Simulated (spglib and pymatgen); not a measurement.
Simulated powder pattern, Cu Kα1, λ = 1.54056 Å (kinematic, ideal powder, no thermal factors, no anomalous dispersion; the 14 strongest lines at most, above 1 %, up to 2θ = 90°):

```csv
2θ (°),I/Imax (%)
17.96,78
22.96,65
25.10,100
26.69,84
30.69,33
33.96,73
34.89,34
36.39,42
36.67,32
39.77,79
40.60,71
47.13,29
47.37,28
49.70,36
```

Question: Which structure gives this pattern?
(A) La3BeSbS7, P6₃ (No. 173), a = b = 10.2950 Å, c = 6.2531 Å, α = β = 90.00°, γ = 120.00°
(B) La3BeVS7, P6₃ (No. 173), a = b = 10.1955 Å, c = 5.9488 Å, α = β = 90.00°, γ = 120.00°
(C) La3AlVS7, P6₃ (No. 173), a = b = 10.2507 Å, c = 5.9848 Å, α = β = 90.00°, γ = 120.00°
(D) La3TiBeS7, P6₃ (No. 173), a = b = 10.3207 Å, c = 5.8181 Å, α = β = 90.00°, γ = 120.00°

Answer: B, La3BeVS7, P6₃ (No. 173), a = b = 10.1955 Å, c = 5.9488 Å, α = β = 90.00°, γ = 120.00°

Other candidates: La3AlVS7, DFT-relaxed, Materials Project mp-867967; La3BeSbS7, DFT-relaxed, Materials Project mp-1191568; La3TiBeS7, DFT-relaxed, Materials Project mp-1191420.

Structure: Materials Project mp-1191498, relaxed with DFT. (spglib and pymatgen; tolerance 0.01 Å.)
